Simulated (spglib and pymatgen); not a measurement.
**TaS$_{2}$ in Fmm2**

Space group Fmm2 (No. 42); a = 3.3435 Å, b = 22.8620 Å, c = 5.7915 Å, α = 90.00°, β = 90.00°, γ = 90.00°

```json
[
 {"atom": "Ta", "site": "4a", "symmetry": "mm2", "x": "0.0000", "y": "0.0000", "z": "0.9244"},
 {"atom": "S", "site": "8c", "symmetry": "m..", "x": "0.0000", "y": "0.0678", "z": "0.2578"}
]
```

Task: How many optical modes are there at Γ, of which symmetry, and which show in IR and Raman spectra?

Result: Point group mm2, 3 atoms in the primitive cell, 9 modes. Γ = 3A1 + A2 + 2B1 + 3B2. Acoustic: A1 + B1 + B2. IR active: 2A1 + B1 + 2B2. Raman active: 2A1 + A2 + B1 + 2B2. Silent: none. (Labels as in phonopy's character tables, standard setting.)

Structure: Materials Project mp-1411, relaxed with DFT. Analysis: spglib and pymatgen, 0.01 Å.
